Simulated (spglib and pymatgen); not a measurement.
Film: TiCo3, Pm-3m (No. 221), a = b = c = 3.5868 Å, α = β = γ = 90.00°.

Substrate: Cu, Fm-3m (No. 225), a = b = c = 3.5774 Å, α = β = γ = 90.00°; face (111).

Q: How well do low-index faces of TiCo3 match Cu (111)? Give a small common cell within about 3 % in length and 1 % in angle.

A: Several could match; the one computed here: lattice matching after Zur and McGill, cells up to 250 Å², about 3 % in length and 1 % in angle, strain as put on the film; geometry alone, chemistry at the interface ignored.

```
film face  film meshes  substrate meshes  area (Å²)  side 1 (Å)  side 2 (Å)  angle (°)  strain 1 (%)  strain 2 (%)
---------  -----------  ----------------  ---------  ----------  ----------  ---------  ------------  ------------
(001)                7                16       88.7        5.06       17.71       81.8          -0.3          -1.3
(110)                5                16       88.7        5.06       17.53       90.0          -0.3          -2.3
(111)                1                 4       22.2        5.06        5.06       60.0          -0.3          -0.3
(211)                5                28      155.2        5.06       30.67       90.0          -0.3          -1.3
```

Cu: Coordinates from mp-30 of the Materials Project (computed, not measured).

Structure: Materials Project mp-608, relaxed with DFT. (spglib and pymatgen; tolerance 0.01 Å.)
